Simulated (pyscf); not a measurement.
Structures and frequencies: ωB97X-D3(BJ)/def2-SVP in PySCF.

Problem. What is the homolytic dissociation enthalpy (298 K, ωB97M-D3(BJ)/def2-TZVP) of the B–N bond of `[CH3][N]([CH3])[B]([NH2])[NH2]`, to H₃C–N•–CH₃ + [H₂N–B–NH₂]•?

Solution. B–N to H₃C–N•–CH₃ + [H₂N–B–NH₂]•: 4.87 eV. The 7 functionals that were run give +4.39 (r²SCAN) to +4.87 eV (ωB97M-D3(BJ)/def2-TZVP). The radicals are drawn with the spin at the cut bond; how far it spreads was not checked. H₃C–N•–CH₃ lies 0.44 eV over its isomer H₃C–CH•–NH₂ (electronic energy, ωB97M-D3(BJ)/def2-TZVP). Other isomers of [H₂N–B–NH₂]• were not searched in full and may lie lower.
